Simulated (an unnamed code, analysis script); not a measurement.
### FeGe: which texture of moments is lowest

It takes space group P2_13 (No. 198, cubic). The conventional cell has a = 4.689 Å, b = 4.689 Å, c = 4.689 Å, α = 90.00°, β = 90.00°, γ = 90.00°. Fe has 7 Ge at 2.38 to 2.64 Å nearest. Ge has 7 Fe at 2.38 to 2.64 Å nearest. Farther neighbours are not listed.

```xyz
8
Lattice="4.6890 0.0000 0.0000 0.0000 4.6890 0.0000 0.0000 0.0000 4.6890" Properties=species:S:1:pos:R:3 pbc="T T T"
Fe    0.6330    0.6330    0.6330
Fe    1.7115    4.0560    2.9775
Fe    2.9775    1.7115    4.0560
Fe    4.0560    2.9775    1.7115
Ge    3.9481    3.9481    3.9481
Ge    3.0854    0.7409    1.6036
Ge    1.6036    3.0854    0.7409
Ge    0.7409    1.6036    3.0854
```

| Item | Value |
| --- | --- |
| method | PBE, PAW set soft_1; spinors, patterns of moment directions started one by one (and 2 further levels or steps) |
| program | unnamed code and analysis script 1 |
| settings of one run | cutoff 420 eV, 8×8×8 k-mesh, Fermi-Dirac occupations, smearing width 0.05 eV, patterns started 5 |
| notes | The database entry behind the starting cell differs from later determinations by our own check (about 0.2 % short). Without spin–orbit coupling only the angles between moments count. Only the listed patterns were tried. In doubt: the program’s search for lower states was switched off, so a lower magnetic state than those reached may exist. |
| lowest state found | ferromagnetic |
| mean cosine between nearest magnetic neighbours there | 1.0 |
| net moment of the lowest state | 4.28 μB a cell |
| mean moment in the lowest state | 1.18 μB |

The lowest state found is ferromagnetic, reached from the start «ferro», 51.3 meV a magnetic atom under the next one (non-coplanar compensated). 2 of the 3 converged starts end within 0.1 meV of the lowest.

Measured cost of this study's runs, whether or not they are used above (unnamed code, FeGe, 8 atoms, cutoff 420 eV), on shared hosts:

| run | level | k-mesh | hardware | runs | wall time |
| --- | --- | --- | --- | --- | --- |
| SCF | PBE, spin-polarised | 6×6×6 | 2 threads of Arm Neoverse V2 | 1 | 60 s |
| SCF, from a saved state | PBE, spin-polarised | 8×8×8 | 4 threads of Arm Neoverse V2 | 1 | 19 s |
| SCF | PBE, noncollinear | 8×8×8 | 2 threads of Arm Neoverse V2 | 2 | 2.2 to 5.2 min each |
| SCF | PBE, noncollinear | 8×8×8 | 4 threads of Arm Neoverse V2 | 1 | 28 min |

Each time is that of one step. Some steps read the files of earlier runs, which need not all be listed here.

[Logs and program files are shortened in this print: banners, set-up blocks, solver, clock and traceback lines can be left out without a mark of their own.]

[Logs are printed without paths, hosts, clocks, repeated set-up lines and the standing remarks that a program may print on its own settings, such as how far it seeks lower states.]

[Hosts, paths, dates, database ids (printed as entryN), source tags and the programs' standing remarks are cut or masked in the printed files.]
